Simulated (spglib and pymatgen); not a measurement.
Simulated powder pattern, Cu Kα1, λ = 1.54056 Å (kinematic, ideal powder, no thermal factors, no anomalous dispersion; the 14 strongest lines at most, above 1 %, up to 2θ = 90°):

| 2θ (°) | I/Imax (%) |
|---|---|
| 30.16 | 37 |
| 32.30 | 43 |
| 34.87 | 66 |
| 35.22 | 100 |
| 36.77 | 19 |
| 45.06 | 11 |
| 51.58 | 20 |
| 53.81 | 30 |
| 56.84 | 11 |
| 57.60 | 19 |
| 57.79 | 16 |
| 70.48 | 20 |
| 73.15 | 11 |
| 85.25 | 13 |

Problem. Pick the candidate that matches the pattern.
(A) Dy2Ge5Ir3, Ibam (No. 72), a = 10.2781 Å, b = 11.8276 Å, c = 6.0322 Å, α = β = γ = 90.00°
(B) Dy5Ge3C, P6₃/mcm (No. 193), a = b = 8.4602 Å, c = 6.4739 Å, α = β = 90.00°, γ = 120.00°
(C) Dy2Co3Ge5, C2/c (No. 15), a = 10.9636 Å, b = 11.7162 Å, c = 5.7158 Å, α = γ = 90.00°, β = 119.54°
(D) Tb5Ge3C, P6₃/mcm (No. 193), a = b = 8.5458 Å, c = 6.4965 Å, α = β = 90.00°, γ = 120.00°

Solution. B, Dy5Ge3C, P6₃/mcm (No. 193), a = b = 8.4602 Å, c = 6.4739 Å, α = β = 90.00°, γ = 120.00°

Other candidates: Dy2Co3Ge5, DFT-relaxed, Materials Project mp-865105; Tb5Ge3C, DFT-relaxed, Materials Project mp-1105792; Dy2Ge5Ir3, DFT-relaxed, Materials Project mp-1190128.

The structure is the DFT-relaxed one (GGA, GGA+U or r2SCAN) of Materials Project entry mp-1106133. Analysis: spglib and pymatgen, 0.01 Å.
